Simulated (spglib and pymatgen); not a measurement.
# CsMnF$_{3}$ structure problem

Space group P6₃/mmc (No. 194); a = 6.2187 Å, b = 6.2187 Å, c = 15.0791 Å, α = 90.00°, β = 90.00°, γ = 120.00°

```csv
atom,site,symmetry,x,y,z
Cs,2b,-6m2,0.0000,0.0000,0.2500
Cs,4f,3m.,0.3333,0.6667,0.0972
Mn,2a,-3m.,0.0000,0.0000,0.0000
Mn,4f,3m.,0.6667,0.3333,0.1516
F,12k,.m.,0.3308,0.1654,0.0792
F,6h,mm2,0.5219,0.0437,0.2500
```

Which lines does a powder of this crystal give with Ag Kα radiation (λ = 0.560885 Å)?

Simulated powder pattern, Ag Kα, λ = 0.560885 Å (kinematic, ideal powder, no thermal factors, no anomalous dispersion; the 30 strongest lines at most, above 1 %, up to 2θ = 30°):

```tsv
2θ (°)	d (Å)	I/Imax (%)	hkl
7.34	4.382	7.4	(1 0 -1 2)
8.75	3.675	33	(1 0 -1 3)
10.35	3.109	100	(1 1 -2 0)
10.42	3.088	71	(1 0 -1 4)
12.15	2.651	5.2	(2 0 -2 1)
12.70	2.536	17	(2 0 -2 2)
12.81	2.513	11	(0006)
13.57	2.374	34	(2 0 -2 3)
14.71	2.191	52	(2 0 -2 4)
16.05	2.009	7.6	(2 0 -2 5)
16.12	2.000	12	(1 0 -1 7)
16.50	1.955	5.5	(1 1 -2 6)
17.10	1.887	8.1	(2 1 -3 3)
17.98	1.795	22	(3 0 -3 0)
18.02	1.791	33	(2 1 -3 4)
19.19	1.682	11	(2 0 -2 7)
20.04	1.612	9.2	(1 1 -2 8)
20.19	1.600	5.7	(1 0 -1 9)
20.78	1.555	28	(2 2 -4 0)
20.93	1.544	6.1	(2 0 -2 8)
21.85	1.480	12	(2 1 -3 7)
22.59	1.432	5.5	(3 1 -4 3)
22.74	1.423	8.7	(2 0 -2 9)
23.30	1.389	16	(3 1 -4 4)
24.49	1.322	8.6	(2 2 -4 6)
24.91	1.301	5.0	(4 0 -4 3)
25.56	1.268	8.8	(4 0 -4 4)
26.41	1.227	5.7	(3 1 -4 7)
27.61	1.175	13	(4 1 -5 0)
27.64	1.174	8.8	(3 2 -5 4)
```

Coordinates from mp-558702 of the Materials Project (computed, not measured). Analysis: spglib and pymatgen, 0.01 Å.
